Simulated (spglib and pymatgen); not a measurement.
```cif
data_Cs8F24Na4Nd4
_chemical_formula_sum 'Cs8 Na4 Nd4 F24'
_space_group_name_H-M_alt 'Fm-3m'
_space_group_IT_number 225
_space_group_name_Hall '-F 4 2 3'
_cell_length_a 9.15795
_cell_length_b 9.15795
_cell_length_c 9.15795
_cell_angle_alpha 90.000
_cell_angle_beta 90.000
_cell_angle_gamma 90.000
loop_
_atom_site_label
_atom_site_type_symbol
_atom_site_symmetry_multiplicity
_atom_site_Wyckoff_symbol
_atom_site_fract_x
_atom_site_fract_y
_atom_site_fract_z
_atom_site_occupancy
Cs1 Cs 8 c 0.25000 0.25000 0.25000 1
Na1 Na 4 b 0.50000 0.50000 0.50000 1
Nd1 Nd 4 a 0.00000 0.00000 0.00000 1
F1 F 24 e 0.00000 0.00000 0.24850 1
```

Task: With the formal charges Cs +1, Na +1, Nd +3, F -1, give the electrostatic site potentials and the Ewald energy per formula unit.

Result: Ewald energy -83.70 eV per Cs2NaNdF6 (-8075 kJ/mol). Potentials: Cs (8c) -8.47 V, Na (4b) -13.79 V, Nd (4a) -25.13 V, F (24e) 10.21 V (zero of potential: the cell average). This is the point-charge term alone, without repulsion, polarisation or covalency.

Coordinates from mp-1110981 of the Materials Project (computed, not measured). Worked out with spglib and pymatgen to 0.01 Å.
